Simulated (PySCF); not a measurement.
Stepwise substitution at one centre (Si Br-OH). Gas-phase values, no solvent. One relaxed conformer stands for each flexible species; it need not be the lowest. Strings in code marks are SMILES.

The T1 excitation (TDA) from two functionals at the same geometries (PBE0-D4/def2-TZVP), both in PySCF: PBE-D3(BJ)/def2-TZVP and PBE0-D4/def2-TZVP. Excitations are Tamm–Dancoff values on a coarser integration grid. The basis has no diffuse functions, so Rydberg states are missing or too high.

```json
[
 {"species": "1 of 4 Br replaced by OH", "PBE-D3(BJ)/def2-TZVP (eV)": "5.20"},
 {"species": "2 of 4 Br replaced by OH (`O[Si](O)(Br)Br` (H–O–Si–Br torsion -66°, Br–Si–O–H torsion -46°))", "PBE-D3(BJ)/def2-TZVP (eV)": "5.80"},
 {"species": "3 of 4 Br replaced by OH (`O[Si](O)(O)Br`)", "PBE-D3(BJ)/def2-TZVP (eV)": "6.43"},
 {"species": "4 of 4 Br replaced by OH", "PBE-D3(BJ)/def2-TZVP (eV)": "6.80"}
]
```

What does PBE0-D4/def2-TZVP give for each?


- 1 of 4 Br replaced by OH: 5.79
- 2 of 4 Br replaced by OH (`O[Si](O)(Br)Br` (H–O–Si–Br torsion -66°, Br–Si–O–H torsion -46°)): 6.37
- 3 of 4 Br replaced by OH (`O[Si](O)(O)Br`): 7.20
- 4 of 4 Br replaced by OH: 7.81
Over these rows, drawn at random from the members with no instability flagged (it was tested for open shells, ions and some series alone), PBE minus PBE0-D4: mean -0.74 eV, from -1.02 eV to -0.57 eV.
